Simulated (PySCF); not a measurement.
Gas-phase reaction: GeH4 + 2 Cl ⇌ GeCl2 + 4 H

Computed with PySCF (xtb for GFN2) and rigid-rotor harmonic-oscillator thermochemistry at 1 bar. † marks an energy on the PBE0/def2-TZVP geometry and frequencies; other levels use their own. MP2 and CCSD(T) freeze the core. 6-31G* has spherical d functions here. Open shells (unrestricted): Cl (multiplicity 2), H (multiplicity 2); the rest are closed-shell singlets. GFN2 has no spin-polarisation term. Spin-orbit splitting is ignored; it lowers the true energy and changes the entropy of Cl. B3LYP is the form with VWN-RPA correlation. Ge: all electrons, no relativistic terms. MP2 isn't extrapolated to the basis-set limit. CCSD(T) isn't extrapolated to the basis-set limit.

```tsv
level	ΔH°(298 K), kJ
B3LYP/6-31G*	?
CCSD(T)/def2-SVP†	420
CCSD(T)/def2-TZVPP†	?
GFN2-xTB	?
M06-2X/def2-TZVP†	?
MP2/def2-SVP†	357
r2SCAN/def2-TZVP†	358
LDA/def2-TZVP†	346
ωB97X-V/def2-TZVP†	380
```

Problem. Complete the blanks.

Solution. 
- B3LYP/6-31G*, ΔH°(298 K), kJ: 396
- CCSD(T)/def2-TZVPP†, ΔH°(298 K), kJ: 409
- GFN2-xTB, ΔH°(298 K), kJ: 393
- M06-2X/def2-TZVP†, ΔH°(298 K), kJ: 343
